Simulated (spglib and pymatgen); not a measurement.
# RbNd$_{2}$CuS$_{4}$ in Cmcm

```cif
data_Cu4Nd8Rb4S16
_chemical_formula_sum 'Rb4 Nd8 Cu4 S16'
_space_group_name_H-M_alt 'Cmcm'
_space_group_IT_number 63
_space_group_name_Hall '-C 2c 2'
_cell_length_a 4.08687
_cell_length_b 14.11576
_cell_length_c 14.03354
_cell_angle_alpha 90.000
_cell_angle_beta 90.000
_cell_angle_gamma 90.000
loop_
_atom_site_label
_atom_site_type_symbol
_atom_site_symmetry_multiplicity
_atom_site_Wyckoff_symbol
_atom_site_fract_x
_atom_site_fract_y
_atom_site_fract_z
_atom_site_occupancy
Rb1 Rb 4 c 0.00000 0.10563 0.25000 1
Nd1 Nd 8 f 0.00000 0.36538 0.06136 1
Cu1 Cu 4 c 0.00000 0.16487 0.75000 1
S1 S 4 a 0.00000 0.00000 0.00000 1
S2 S 4 c 0.00000 0.42393 0.25000 1
S3 S 8 f 0.00000 0.73965 0.11369 1
```

Task: Describe the stacking of atomic layers parallel to (001) and the surface mesh of an ideal cut.

Result: Surface mesh 4.087 Å × 7.348 Å, angle 106.1°, area 28.84 Å². The stacking repeats (up to a lateral shift) every 14.034 Å. Layers (atoms within 0.1 Å grouped), per mesh:

```json
[
 {"layer": "1", "height (Å)": "0.00", "atoms": "S", "gap to next (Å)": "0.73"},
 {"layer": "2", "height (Å)": "0.73", "atoms": "Nd", "gap to next (Å)": "0.86"},
 {"layer": "3", "height (Å)": "1.60", "atoms": "S", "gap to next (Å)": "0.86"},
 {"layer": "4", "height (Å)": "2.46", "atoms": "Nd", "gap to next (Å)": "0.73"},
 {"layer": "5", "height (Å)": "3.19", "atoms": "S", "gap to next (Å)": "1.91"},
 {"layer": "6", "height (Å)": "5.10", "atoms": "Cu Rb S", "gap to next (Å)": "1.91"},
 {"layer": "7", "height (Å)": "7.02", "atoms": "S", "gap to next (Å)": "0.73"},
 {"layer": "8", "height (Å)": "7.75", "atoms": "Nd", "gap to next (Å)": "0.86"},
 {"layer": "9", "height (Å)": "8.61", "atoms": "S", "gap to next (Å)": "0.86"},
 {"layer": "10", "height (Å)": "9.47", "atoms": "Nd", "gap to next (Å)": "0.73"},
 {"layer": "11", "height (Å)": "10.21", "atoms": "S", "gap to next (Å)": "1.91"},
 {"layer": "12", "height (Å)": "12.12", "atoms": "Cu Rb S", "gap to next (Å)": "1.91"}
]
```

The structure is the DFT-relaxed one (GGA, GGA+U or r2SCAN) of Materials Project entry mp-10834. By spglib and pymatgen, symprec 0.01 Å.
